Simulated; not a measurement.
Related cells compared by their density of states at the Fermi level.

Cell A: a sheet of composition Re2 laid out as a (0001) plane of Re (hcp, P6₃/mmc), 2 atoms, hexagonal cell of 2.78 Å (6.7 Å²), symmetry P-3m1 within 0.02 Å, 2.0 Å thick under 16 Å of vacuum, in-plane vectors held at the crystal's; planes from bottom to top: Re × 2; all atoms within 0.5 Å of the crystal's sites, in a cell too small to show a reconstruction; a model cell; spin state with PBE: run without spin, k-point mesh 19×19×1.
```yaml
crystal:
  lattice:
    - [2.77654, 0.00000, 0.00000]
    - [1.38827, 2.40455, 0.00000]
    - [0.00000, 0.00000, 18.23652]
  atoms:
    - { symbol: Re, position: [0.66667, 0.66667, 0.44399] }
    - { symbol: Re, position: [0.00000, 0.00000, 0.55601] }
```

Cell B: a slab of Re (hcp, P6₃/mmc) cut along (0001), 4 atoms, hexagonal cell of 2.78 Å (6.7 Å²), symmetry P-3m1 within 0.02 Å, 6.5 Å thick under 16 Å of vacuum, in-plane vectors held at the crystal's; planes from bottom to top: Re × 4; all atoms within 0.5 Å of the crystal's sites, in a cell too small to show a reconstruction; spin state with PBE: run without spin, k-point mesh 19×19×1.
```yaml
crystal:
  lattice:
    - [2.77654, 0.00000, 0.00000]
    - [1.38827, 2.40455, 0.00000]
    - [0.00000, 0.00000, 22.70957]
  atoms:
    - { symbol: Re, position: [0.66667, 0.66667, 0.35609] }
    - { symbol: Re, position: [0.00000, 0.00000, 0.44849] }
    - { symbol: Re, position: [0.66667, 0.66667, 0.55151] }
    - { symbol: Re, position: [0.00000, 0.00000, 0.64391] }
```

Cell C: a slab of Re (hcp, P6₃/mmc) cut along (0001), 8 atoms, hexagonal cell of 2.78 Å (6.7 Å²), symmetry P-3m1 within 0.02 Å, 15.5 Å thick under 16 Å of vacuum, in-plane vectors held at the crystal's; planes from bottom to top: Re × 8; all atoms within 0.5 Å of the crystal's sites, in a cell too small to show a reconstruction; spin state with PBE: run without spin, k-point mesh 19×19×1.
```
Re
1.0
    2.77654     0.00000     0.00000
    1.38827     2.40455     0.00000
    0.00000     0.00000    31.65567
Re
8
Direct
  0.66667   0.66667   0.25504
  0.00000   0.00000   0.32153
  0.66667   0.66667   0.39477
  0.00000   0.00000   0.46358
  0.66667   0.66667   0.53642
  0.00000   0.00000   0.60523
  0.66667   0.66667   0.67847
  0.00000   0.00000   0.74496
```

Cell D: a slab of Re (hcp, P6₃/mmc) cut along (0001), 16 atoms, hexagonal cell of 2.78 Å (6.7 Å²), symmetry P-3m1 within 0.02 Å, 33.4 Å thick under 16 Å of vacuum, in-plane vectors held at the crystal's; planes from bottom to top: Re × 16; all atoms within 0.5 Å of the crystal's sites, in a cell too small to show a reconstruction; spin state with PBE: run without spin, k-point mesh 19×19×1.
```xyz
16
Lattice="2.7765 0.0000 0.0000 1.3883 2.4046 0.0000 0.0000 0.0000 49.5479" Properties=species:S:1:pos:R:3 pbc="T T T"
Re     2.7765     1.6030     8.0526
Re     0.0000     0.0000    10.1613
Re     2.7765     1.6030    12.4738
Re     0.0000     0.0000    14.6655
Re     2.7765     1.6030    16.9463
Re     0.0000     0.0000    19.1605
Re     2.7765     1.6030    21.4235
Re     0.0000     0.0000    23.6448
Re     2.7765     1.6030    25.9030
Re     0.0000     0.0000    28.1244
Re     2.7765     1.6030    30.3874
Re     0.0000     0.0000    32.6016
Re     2.7765     1.6030    34.8824
Re     0.0000     0.0000    37.0741
Re     2.7765     1.6030    39.3865
Re     0.0000     0.0000    41.4952
```

Cell E: Re (hcp, P6₃/mmc), 2 atoms in the cell, the relaxed perfect crystal repeated, atoms not moved again; spin state with PBE: run without spin, k-point mesh 19×19×10 on the run's own vectors.

Plane-wave PAW calculations with the program, its PAW set soft_1, cutoff 420 eV. The structures are at rest with PBE, within the held lattices. Neutral cells; Fermi-Dirac smearing of at most 0.10 eV in the solids, energies taken to zero width. Cells are local rest points, mostly with their start's symmetry. The runs are scalar-relativistic, without spin-orbit coupling. No correction for cell size. A dispersion term ran beside these levels; it doesn't touch the electrons. Both spins, broadened by a Gaussian of 0.2 eV on the run's mesh.

Problem. What does PBE give for the density of states at the Fermi level of each cell (states/eV per atom)?

Solution. 
| system | PBE |
|---|---|
| A | 0.92 |
| B | 0.72 |
| C | 0.75 |
| D | 0.81 |
| E | 0.85 |

With PBE the value is lowest for B and highest for A.
